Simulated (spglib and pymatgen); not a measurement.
A powder of V3MoO6 is trigonal.

Simulated powder pattern, Cu Kα, λ = 1.54184 Å (kinematic, ideal powder, no thermal factors, no anomalous dispersion; the 18 strongest lines at most, above 1 %, up to 2θ = 90°):

| 2θ (°) | I/Imax (%) |
|---|---|
| 20.56 | 15 |
| 23.25 | 58 |
| 31.91 | 100 |
| 34.27 | 88 |
| 39.29 | 27 |
| 41.82 | 7.6 |
| 47.53 | 40 |
| 51.93 | 74 |
| 55.14 | 7.1 |
| 59.89 | 35 |
| 61.37 | 37 |
| 68.94 | 16 |
| 72.21 | 9.9 |
| 74.37 | 7.3 |
| 79.29 | 9.0 |
| 81.12 | 11 |
| 84.51 | 15 |
| 89.30 | 15 |

Problem. Assign Miller indices and find the cell.

Solution. Centring R, a = b = 5.2330 Å, c = 14.2819 Å, α = β = 90.00°, γ = 120.00°. Lines: 20.56° (1 0 -1 1), 23.25° (0 1 -1 2), 31.91° (1 0 -1 4), 34.27° (1 1 -2 0), 39.29° (2 -1 -1 3)+(1 1 -2 3), 41.82° (2 0 -2 2), 47.53° (0 2 -2 4), 51.93° (1 1 -2 6)+(2 -1 -1 6), 55.14° (1 2 -3 2)+(3 -2 -1 2), 59.89° (2 1 -3 4)+(3 -1 -2 4), 61.37° (3 0 -3 0), 68.94° (1 0 -1 10), 72.21° (2 2 -4 0), 74.37° (0 3 -3 6)+(3 0 -3 6), 79.29° (0 2 -2 10), 81.12° (4 -3 -1 4)+(1 3 -4 4), 84.51° (4 -2 -2 6)+(2 2 -4 6), 89.30° (3 -1 -2 10)+(2 1 -3 10). The structure behind the pattern has space group R3, hexagonal axes (No. 146); the lines alone need not fix it.

Structure: Materials Project mp-1216518, relaxed with DFT. (spglib and pymatgen; tolerance 0.01 Å.)
